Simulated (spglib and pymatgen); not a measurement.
Space group P6/mmm (No. 191); a = b = 2.4560 Å, c = 3.6597 Å, α = β = 90.00°, γ = 120.00°

```csv
atom,site,symmetry,x,y,z
C,2c,-6m2,0.3333,0.6667,0.0000
```

Problem. How many optical modes are there at Γ, of which symmetry, and which show in IR and Raman spectra?

Solution. Point group 6/mmm, 2 atoms in the primitive cell, 6 modes. Γ = B1g + E2g + A2u + E1u. Acoustic: A2u + E1u. IR active: none. Raman active: E2g. Silent: B1g. (Labels as in phonopy's character tables, standard setting.)

The structure is the DFT-relaxed one (GGA, GGA+U or r2SCAN) of Materials Project entry mp-568806. Analysis: spglib and pymatgen, 0.01 Å.
